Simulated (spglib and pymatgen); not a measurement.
**LaIn2 in Imma**

Space group Imma (No. 74); a = 4.782 Å, b = 7.740 Å, c = 9.224 Å, α = β = γ = 90.00°

| atom | site | symmetry | x | y | z |
|---|---|---|---|---|---|
| La | 4e | mm2 | 0.0000 | 0.2500 | 0.5595 |
| In | 8h | m.. | 0.0000 | 0.0532 | 0.1598 |

Question: Expand the sites to the full conventional cell.

Answer: 12 atoms, in fractional coordinates:

| atom | x | y | z |
|---|---|---|---|
| La | 0.0000 | 0.2500 | 0.5595 |
| La | 0.0000 | 0.7500 | 0.4405 |
| La | 0.5000 | 0.2500 | 0.9405 |
| La | 0.5000 | 0.7500 | 0.0595 |
| In | 0.0000 | 0.0532 | 0.1598 |
| In | 0.0000 | 0.4468 | 0.1598 |
| In | 0.0000 | 0.5532 | 0.8402 |
| In | 0.0000 | 0.9468 | 0.8402 |
| In | 0.5000 | 0.0532 | 0.3402 |
| In | 0.5000 | 0.4468 | 0.3402 |
| In | 0.5000 | 0.5532 | 0.6598 |
| In | 0.5000 | 0.9468 | 0.6598 |

Coordinates from mp-22282 of the Materials Project (computed, not measured). By spglib and pymatgen, symprec 0.01 Å.
